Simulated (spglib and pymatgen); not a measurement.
Simulated powder pattern, Cu Kα, λ = 1.54184 Å (kinematic, ideal powder, no thermal factors, no anomalous dispersion; the 14 strongest lines at most, above 1 %, up to 2θ = 90°):

| 2θ (°) | I/Imax (%) |
|---|---|
| 22.72 | 29 |
| 24.75 | 23 |
| 25.80 | 35 |
| 26.50 | 29 |
| 28.05 | 24 |
| 31.75 | 64 |
| 33.86 | 20 |
| 35.10 | 26 |
| 35.39 | 100 |
| 40.72 | 59 |
| 47.73 | 35 |
| 51.28 | 21 |
| 52.32 | 25 |
| 52.65 | 21 |

Question: Pick the candidate that matches the pattern.
A. Ba(CuS)2, I4/mmm (No. 139), a = b = 3.9019 Å, c = 12.6501 Å, α = β = γ = 90.00°
B. Tl(CuS)2, I4/mmm (No. 139), a = b = 3.7598 Å, c = 13.5552 Å, α = β = γ = 90.00°
C. TlCu4S3, P4/mmm (No. 123), a = b = 3.8523 Å, c = 9.3993 Å, α = β = γ = 90.00°
D. TlCu3S2, C2/m (No. 12), a = 14.4270 Å, b = 3.8111 Å, c = 8.3955 Å, α = γ = 90.00°, β = 111.16°

Answer: D, TlCu3S2, C2/m (No. 12), a = 14.4270 Å, b = 3.8111 Å, c = 8.3955 Å, α = γ = 90.00°, β = 111.16°

Other candidates: TlCu4S3, DFT-relaxed, Materials Project mp-8159; Tl(CuS)2, DFT-relaxed, Materials Project mp-8676; Ba(CuS)2, DFT-relaxed, Materials Project mp-4255.

The structure is the DFT-relaxed one (GGA, GGA+U or r2SCAN) of Materials Project entry mp-13829. Analysis: spglib and pymatgen, 0.01 Å.
